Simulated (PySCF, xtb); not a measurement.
Homolysis of single bonds, series Al Cl-NH2. Gas-phase values, no solvent. Strings in code marks are SMILES.

Quantity: homolytic bond dissociation enthalpy at 298 K (no spin–orbit term), in kJ/mol. Enthalpy corrections at 298 K come from GFN2-xTB frequencies (xtb).

Level 1: PBE-D3(BJ)/def2-TZVP // r2SCAN-D4/def2-TZVP (PySCF)
Level 2: B3LYP/6-311+G** // r2SCAN-D4/def2-TZVP (PySCF)
Level 3: PBE/6-31G* // r2SCAN-D4/def2-TZVP (PySCF)
Level 4: HF/STO-3G // r2SCAN-D4/def2-TZVP (PySCF)

```json
[
 {"species": "N–Al bond of `[NH2][Al]([Cl])[Cl]`, giving `[Cl][Al][Cl]` and `[NH2]`", "level 1": "(withheld)", "level 2": "417.9", "level 3": "(withheld)", "level 4": "(withheld)"},
 {"species": "N–Al bond of `[NH2][Al]([NH2])[NH2]`, giving `[NH2]` and `[NH2][Al][NH2]`", "level 1": "428.9", "level 2": "421.5", "level 3": "410.2", "level 4": "437.2"},
 {"species": "Cl–Al bond of `[Cl][Al]([Cl])[Cl]`, giving `[Cl]` and `[Cl][Al][Cl]`", "level 1": "472.2", "level 2": "442.8", "level 3": "456.6", "level 4": "450.1"}
]
```

Question: Complete the blanks.

Answer: 
- N–Al bond of `[NH2][Al]([Cl])[Cl]`, giving `[Cl][Al][Cl]` and `[NH2]`, level 1: 432.2
- N–Al bond of `[NH2][Al]([Cl])[Cl]`, giving `[Cl][Al][Cl]` and `[NH2]`, level 3: 420.2
- N–Al bond of `[NH2][Al]([Cl])[Cl]`, giving `[Cl][Al][Cl]` and `[NH2]`, level 4: 392.2
